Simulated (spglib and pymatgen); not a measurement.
```cif
data_O16S4Sn4
_chemical_formula_sum 'Sn4 S4 O16'
_space_group_name_H-M_alt 'P-1'
_space_group_IT_number 2
_space_group_name_Hall '-P 1'
_cell_length_a 5.45829
_cell_length_b 7.25299
_cell_length_c 9.14395
_cell_angle_alpha 90.084
_cell_angle_beta 91.031
_cell_angle_gamma 91.249
loop_
_atom_site_label
_atom_site_type_symbol
_atom_site_symmetry_multiplicity
_atom_site_Wyckoff_symbol
_atom_site_fract_x
_atom_site_fract_y
_atom_site_fract_z
_atom_site_occupancy
Sn1 Sn 2 i 0.30200 0.71520 0.28420 1
Sn2 Sn 2 i 0.78950 0.21970 0.21470 1
S1 S 2 i 0.23000 0.31820 0.92460 1
S2 S 2 i 0.26870 0.18270 0.42550 1
O1 O 2 i 0.23070 0.02110 0.32480 1
O2 O 2 i 0.49190 0.29200 0.38210 1
O3 O 2 i 0.74850 0.52770 0.18480 1
O4 O 2 i 0.04670 0.30080 0.40410 1
O5 O 2 i 0.00240 0.20640 0.89070 1
O6 O 2 i 0.29410 0.12990 0.58010 1
O7 O 2 i 0.22750 0.38240 0.07650 1
O8 O 2 i 0.54970 0.80080 0.09850 1
```

Task: Which lines does a powder of this crystal give with Cu Kα radiation (λ = 1.54184 Å)?

Result: Simulated powder pattern, Cu Kα, λ = 1.54184 Å (kinematic, ideal powder, no thermal factors, no anomalous dispersion; the 30 strongest lines at most, above 1 %, up to 2θ = 90°):

| 2θ (°) | d (Å) | I/Imax (%) | hkl |
|---|---|---|---|
| 19.42 | 4.571 | 53 | (002) |
| 20.15 | 4.406 | 23 | (1 -1 0) |
| 20.58 | 4.315 | 27 | (110) |
| 22.28 | 3.990 | 8.6 | (-1 1 1) |
| 24.55 | 3.626 | 100 | (020) |
| 25.19 | 3.536 | 26 | (-1 0 2) |
| 25.65 | 3.473 | 31 | (102) |
| 27.94 | 3.194 | 48 | (-1 1 2) |
| 28.22 | 3.162 | 65 | (1 1 -2) |
| 28.32 | 3.151 | 43 | (1 -1 2) |
| 28.67 | 3.114 | 58 | (112) |
| 30.98 | 2.886 | 9.8 | (1 -2 1) |
| 31.46 | 2.843 | 12 | (0 -2 2) |
| 31.52 | 2.838 | 12 | (022) |
| 32.83 | 2.728 | 40 | (200) |
| 38.11 | 2.361 | 9.8 | (-2 0 2) |
| 38.74 | 2.324 | 9.2 | (202) |
| 40.49 | 2.228 | 9.7 | (1 -3 0) |
| 41.18 | 2.192 | 15 | (130) |
| 41.40 | 2.181 | 18 | (0 -1 4) |
| 41.44 | 2.179 | 16 | (014) |
| 41.67 | 2.167 | 11 | (-1 3 1) |
| 41.78 | 2.162 | 9.5 | (1 -3 1) |
| 41.87 | 2.157 | 15 | (220) |
| 42.06 | 2.148 | 16 | (-2 2 1) |
| 42.33 | 2.135 | 14 | (2 -2 1)+(032) |
| 44.58 | 2.033 | 8.2 | (1 1 -4) |
| 45.18 | 2.007 | 13 | (114)+(-1 3 2) |
| 45.74 | 1.984 | 11 | (1 3 -2) |
| 46.08 | 1.970 | 11 | (132) |

The structure is the DFT-relaxed one (GGA, GGA+U or r2SCAN) of Materials Project entry mp-645774. (spglib and pymatgen; tolerance 0.01 Å.)
